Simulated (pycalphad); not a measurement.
An equivalent pycalphad script:

```python
from pycalphad import Database, equilibrium, calculate, variables as v
import numpy as np
db = Database('COST507.tdb')
comps = ['AL', 'TI', 'VA']
phases = ['AL11TI5', 'AL2TI', 'AL3M_D022', 'ALM_D019', 'ALTI', 'BCC_A2', 'FCC_A1', 'HCP_A3', 'LIQUID']
eq = equilibrium(db, comps, phases, {v.X('TI'): 0.1576, v.T: np.arange(1850, 499, -50), v.P: 101325, v.N: 1}, output=['HM', 'SM'])
```

All values are pycalphad results on the COST 507 light-alloy database (1999) (1 atm), not direct measurements. These are 1990s assessments: newer ones move some temperatures and phases. Amounts are mole fractions of atoms. Diffusion is slow at the low end, where real alloys seldom reach equilibrium.

Results at three of the temperatures:

```
T = 1750.00 K, P = 101325 Pa, N = 1 mol of atoms
G = -115374 J/mol, H = 41798 J/mol, S = 89.81 J/(mol K)  (SER reference)
chemical potentials (J/mol): Al -107511, Ti -157403
phase             fraction      x(Al)      x(Ti)
LIQUID              1.0000     0.8424     0.1576
```

```
T = 1600.00 K, P = 101325 Pa, N = 1 mol of atoms
G = -102125 J/mol, H = 36760 J/mol, S = 86.80 J/(mol K)  (SER reference)
chemical potentials (J/mol): Al -93984, Ti -145639
phase             fraction      x(Al)      x(Ti)
LIQUID              1.0000     0.8424     0.1576
```

```
T = 850.00 K, P = 101325 Pa, N = 1 mol of atoms
G = -51186 J/mol, H = -7271 J/mol, S = 51.66 J/(mol K)  (SER reference)
chemical potentials (J/mol): Al -33002, Ti -148378
phase             fraction      x(Al)      x(Ti)
AL3M_D022           0.6237     0.7500     0.2500
FCC_A1              0.3763     0.9955     0.0045
```

Changes of the phase set, refined by bisection:

```json
[
 {"T (K)": "1598.2", "phases above": "liquid", "phases below": "AL3M_D022 + liquid"},
 {"T (K)": "938.0", "phases above": "AL3M_D022 + liquid", "phases below": "AL3M_D022 + fcc"}
]
```

Database names, with the compositions (at.%) that they take in these runs: AL3M_D022: Al 75 Ti 25. FCC_A1 is fcc.
